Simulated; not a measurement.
Si (diamond structure), cut as (111) film, 20 layers, monofluoride, F-ended. Cell contents Si20F2; atoms relaxed. k-points: Γ-centred 8×8×1 mesh; occupations: Fermi-Dirac, 0.020 eV; spin polarisation not allowed. Scalar-relativistic, no spin-orbit coupling.

 The relaxation kept the symmetry of its start, so a lower minimum of less symmetry isn't excluded. The in-plane lattice is held at the bulk value.

Problem. Predict the electronic structure (gap or metallic character, levels against vacuum) and energy from the program with PBE.

Solution. 
| Property | Value |
|---|---|
| electronic character | not metallic |
| Kohn-Sham band gap | 0.69 eV |
| character of the gap on the mesh and a band path of the cell's zone | indirect |
| k-point of the valence-band top (reciprocal lattice units) | (0.000, 0.000, 0.000) |
| k-point of the conduction-band bottom (reciprocal lattice units) | (0.444, 0.000, 0.000) |
| depth of the highest filled level under the vacuum level | 6.59 eV |
| depth of the lowest empty level under the vacuum level | 5.89 eV |
| weight of the highest filled level on the outer atoms and the ending | 0.17 |
| weight of the lowest empty level on the outer atoms and the ending | 0.02 |
| hole mass of the top band at the zone centre | 0.97 mₑ along the first reciprocal vector, 0.97 mₑ along the second reciprocal vector |
| excess energy per atom over the reference cells F2 and Si6 (static energies, no zero-point motion) | -0.316 eV/atom |
| excess energy per area of one face | -4.30 J/m² |
| change of bonding against the cut | none |
| number of neighbours within 2.842 Å (ending not counted) | 3 for 2 atoms, 4 for 18 atoms |
| mean Si-Si distance (least to greatest) | 2.367 Å (2.358 to 2.371) |
